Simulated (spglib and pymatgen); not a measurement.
Space group I4mm (No. 107); a = b = 4.040 Å, c = 9.491 Å, α = β = γ = 90.00°

```tsv
atom	site	symmetry	x	y	z
Tb	2a	4mm	0.0000	0.0000	0.0036
Co	2a	4mm	0.0000	0.0000	0.6600
Si	2a	4mm	0.0000	0.0000	0.4283
Si	4b	2mm.	0.0000	0.5000	0.2615
```

Expand the sites to the full conventional cell.

10 atoms, in fractional coordinates:

```csv
atom,x,y,z
Tb,0.0000,0.0000,0.0036
Tb,0.5000,0.5000,0.5036
Co,0.0000,0.0000,0.6600
Co,0.5000,0.5000,0.1600
Si,0.0000,0.0000,0.4283
Si,0.5000,0.5000,0.9283
Si,0.0000,0.5000,0.2615
Si,0.0000,0.5000,0.7615
Si,0.5000,0.0000,0.2615
Si,0.5000,0.0000,0.7615
```

Coordinates from mp-1069044 of the Materials Project (computed, not measured). By spglib and pymatgen, symprec 0.01 Å.
